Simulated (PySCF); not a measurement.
Gas-phase reaction: Br2 + 2 SiH3 = 2 SiH3Br

Energies from PySCF, thermal terms from the rigid-rotor harmonic-oscillator model, ideal gas at 1 bar. The comparison is the NASA 1993 polynomial table, which mixes measured and estimated data. After a fit of one offset per element over all species, the range-separated, M06-2X, PBE0/def2-QZVP and CCSD(T)/def2-TZVPP enthalpies, where run, lie to one side of the table for SiH3 (-20 kJ/mol): a fault of the table's entry, another state or a shared error of the levels is possible; this was not checked at source. † marks an energy on the PBE0/def2-TZVP geometry and frequencies. MP2 and CCSD(T) freeze the core. Open shells (unrestricted): SiH3 (multiplicity 2); the rest are closed-shell singlets. Br: all electrons, no relativistic terms. For this reaction the table lies outside the span of B3LYP, CCSD(T), M06-2X, MP2, PBE0, r2SCAN, ωB97M-V, ωB97X-V in their largest bases here; which side is off was not settled. MP2 isn't extrapolated to the basis-set limit; its ΔH°(298 K) is -576.9 kJ in def2-SVP and -600.3 kJ in def2-TZVPP. CCSD(T) isn't extrapolated to the basis-set limit; its ΔH°(298 K) is -555.4 kJ in def2-SVP and -577.8 kJ in def2-TZVPP. The harmonic model lacks anharmonicity and excited electronic states, which grow with temperature; levels with a mode under 35 cm⁻¹ are left out. The table's entry may be an old estimate for SiH3, SiH3Br (not checked at source).

log10 K (1 bar standard state):

```tsv
T (K)	table	CCSD(T)/def2-TZVPP†	MP2/def2-SVP†	PBE0/def2-SVP†	LDA/def2-TZVP†
500	55.3	52.3	52.2	50.1	53.8
600	44.7	42.2	42.1	40.4	43.4
800	31.5	29.6	29.6	28.2	30.6
1000	23.6	22.1	22.1	21.0	22.8
1200	18.4	17.1	17.1	16.2	17.7
```
Ten kJ in ΔG° is worth 1.04 decades in K at 500 K and 0.44 at 1200 K.
